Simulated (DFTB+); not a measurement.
DFTB+ input (SCC-DFTB): The folder sk holds the Slater-Koster set scc that CP2K ships.

```
Geometry = xyzFormat {
4

O     -0.85177100    -0.26287000    -1.11410600
O     -0.78317200    -0.24781200     0.26779000
N      0.38790200     0.11808400     0.85166700
O      1.29552900     0.40735900     0.10110800
}
Driver = GeometryOptimization {
  Optimizer = Rational {}
  MaxSteps = 500
  OutputPrefix = "geo_end"
  Convergence { GradElem = 1e-5 }
}
Hamiltonian = DFTB {
  SCC = Yes
  SCCTolerance = 1e-8
  MaxSCCIterations = 300
  Charge = -1
  SlaterKosterFiles = Type2FileNames {
    Prefix = "sk/"
    Separator = ""
    Suffix = ".spl"
    LowerCaseTypeName = Yes
  }
  MaxAngularMomentum {
    N = "p"
    O = "p"
  }
  Filling = Fermi { Temperature [K] = 0 }
}
ParserOptions { ParserVersion = 14 }
```

From the output:

```
    4   2   1   0       1.65224977  p_z
    4   2   1   1       1.53495099  p_x

Fermi level:                         0.1408742662 H            3.8334 eV
Band energy:                        -4.5018168722 H         -122.5007 eV
TS:                                  0.0000000000 H            0.0000 eV
Band free energy (E-TS):            -4.5018168722 H         -122.5007 eV
Extrapolated E(0K):                 -4.5018168722 H         -122.5007 eV
Input / Output electrons (q):     24.0000000000     24.0000000000

Energy H0:                         -12.6672929599 H         -344.6946 eV
Energy SCC:                          0.1960369801 H            5.3344 eV
Total Electronic energy:           -12.4712559798 H         -339.3601 eV
Repulsive energy:                    0.2787004460 H            7.5838 eV
Total energy:                      -12.1925555338 H         -331.7763 eV
Extrapolated to 0:                 -12.1925555338 H         -331.7763 eV
Total Mermin free energy:          -12.1925555338 H         -331.7763 eV
Force related energy:              -12.1925555338 H         -331.7763 eV

Non-constrained calculation

SCC converged

Full geometry written in geo_end.{xyz|gen}

Warning: dipole moment is not defined absolutely!
Dipole moment:   -0.09164228   -0.03477799    1.25160721 au
Dipole moment:   -0.23293145   -0.08839684    3.18126847 Debye

Geometry converged
```

The dipole moment of an ion depends on the origin.

The geometry given is a B3LYP-D3(BJ)/def2-TZVP minimum.
